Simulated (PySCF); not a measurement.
Al(F)2(NMe2) (C₂H₆AlF₂N), SMILES C[N](C)[Al]([F])[F].

Geometry optimised at B3LYP-D3(BJ)/def2-SVP. The structure was generated by enumeration; whether it is a known compound was not checked. One conformer was computed; it need not be the lowest.

Vertical ionisation energy (IE) and electron affinity (EA) in eV. Rows of orbital energies are one-electron estimates. Where ΔSCF, EOM or ADC give a negative EA the extra electron is unbound and the value depends on the basis.

```
level                                          IE     EA
-------------------------------------------  ----  -----
−ε(HOMO), −ε(LUMO), ωB97X/def2-TZVP (PySCF)  9.19  -1.32
−ε(HOMO), −ε(LUMO), PBE/def2-TZVP (PySCF)    5.52   1.55
```
